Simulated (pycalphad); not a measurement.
All values are pycalphad results on the COST 507 light-alloy database (1999) (1 atm), not direct measurements. The database dates from 1999; later assessments differ in places, in temperatures and in the compounds included. Amounts are mole fractions of atoms.

Give the equilibrium state of Al-6.84Cu (at.%) at 500 K.

FCC_A1, fraction 0.796, with 0.07 Cu at.%; ALCU_THETA, fraction 0.204, with 33.3 Cu at.%.

Give the equilibrium state of Al-6.84Cu (at.%) at 850 K.

FCC_A1, fraction 0.560, with 1.6 Cu at.%; LIQUID, fraction 0.440, with 13.5 Cu at.%.

Database names, with the compositions (at.%) that they take in these runs: ALCU_THETA: Al 67 Cu 32. FCC_A1 is fcc.
